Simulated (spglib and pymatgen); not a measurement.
```yaml
crystal:
  lattice:
    - [-4.38170, 4.38170, 2.59727]
    - [4.38170, -4.38170, 2.59727]
    - [4.38170, 4.38170, -2.59727]
  atoms:
    - { symbol: Lu, position: [0.00000, 0.00000, 0.00000] }
    - { symbol: Mn, position: [0.00000, 0.00000, 0.50000] }
    - { symbol: Mn, position: [0.00000, 0.50000, 0.00000] }
    - { symbol: Mn, position: [0.50000, 0.50000, 0.50000] }
    - { symbol: Mn, position: [0.50000, 0.00000, 0.00000] }
    - { symbol: Al, position: [0.34011, 0.00000, 0.34011] }
    - { symbol: Al, position: [0.65989, 0.00000, 0.65989] }
    - { symbol: Al, position: [0.00000, 0.65989, 0.65989] }
    - { symbol: Al, position: [0.00000, 0.34011, 0.34011] }
    - { symbol: Al, position: [0.27543, 0.50000, 0.77543] }
    - { symbol: Al, position: [0.72457, 0.50000, 0.22457] }
    - { symbol: Al, position: [0.50000, 0.72457, 0.22457] }
    - { symbol: Al, position: [0.50000, 0.27543, 0.77543] }
```

Q: Write the same structure as an XYZ file.

A: 
```xyz
13
Lattice="-4.3817 4.3817 2.5973 4.3817 -4.3817 2.5973 4.3817 4.3817 -2.5973" Properties=species:S:1:pos:R:3 pbc="T T T"
Lu     0.0000     0.0000     0.0000
Mn     2.1909     2.1909    -1.2986
Mn     2.1909    -2.1909     1.2986
Mn     2.1909     2.1909     1.2986
Mn    -2.1909     2.1909     1.2986
Al     0.0000     2.9805     0.0000
Al     0.0000     5.7829     0.0000
Al     5.7829     0.0000     0.0000
Al     2.9805     0.0000     0.0000
Al     4.3817     2.4137     0.0000
Al     0.0000     1.9680     2.5973
Al     1.9680     0.0000     2.5973
Al     2.4137     4.3817     0.0000
```

Coordinates from mp-1103523 of the Materials Project (computed, not measured). Worked out with spglib and pymatgen to 0.01 Å.
